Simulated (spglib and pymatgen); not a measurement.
# BaFe2S3 structure problem

Space group Cmcm (No. 63); a = 8.753 Å, b = 10.747 Å, c = 5.165 Å, α = β = γ = 90.00°

| atom | site | symmetry | x | y | z |
|---|---|---|---|---|---|
| Ba | 4c | m2m | 0.0000 | 0.3171 | 0.2500 |
| Fe | 8e | 2.. | 0.1452 | 0.0000 | 0.0000 |
| S | 8g | ..m | 0.2903 | 0.1097 | 0.2500 |
| S | 4c | m2m | 0.0000 | 0.1102 | 0.7500 |

### Question
Which lines does a powder of this crystal give with Fe Kα radiation (λ = 1.93735 Å)?

### Answer
Simulated powder pattern, Fe Kα, λ = 1.93735 Å (kinematic, ideal powder, no thermal factors, no anomalous dispersion; the 30 strongest lines at most, above 1 %, up to 2θ = 90°):

```tsv
2θ (°)	d (Å)	I/Imax (%)	hkl
16.41	6.787	15	(110)
20.77	5.374	11	(020)
25.57	4.377	12	(200)
27.26	4.110	55	(111)
30.16	3.724	12	(021)
33.17	3.394	34	(220)
33.98	3.316	78	(130)
39.94	2.836	100	(221)
40.24	2.816	14	(310)
40.63	2.790	19	(131)
44.06	2.583	6.7	(002)
46.13	2.472	31	(311)
47.32	2.414	23	(112)
47.96	2.384	17	(041)
49.18	2.328	27	(022)
51.64	2.224	13	(202)
55.13	2.093	11	(241)
57.10	2.027	16	(420)
61.19	1.903	10	(312)
61.79	1.887	7.5	(421)
62.70	1.862	18	(042)
68.08	1.731	26	(350)
69.39	1.702	22	(332)
69.63	1.697	8.7	(440)
70.93	1.670	24	(402)
73.26	1.623	19	(152)
73.87	1.612	8.5	(441)
78.23	1.535	14	(223)
83.74	1.451	11	(171)
87.95	1.395	7.3	(262)
```

The structure is the DFT-relaxed one (GGA, GGA+U or r2SCAN) of Materials Project entry mp-22739. (spglib and pymatgen; tolerance 0.01 Å.)
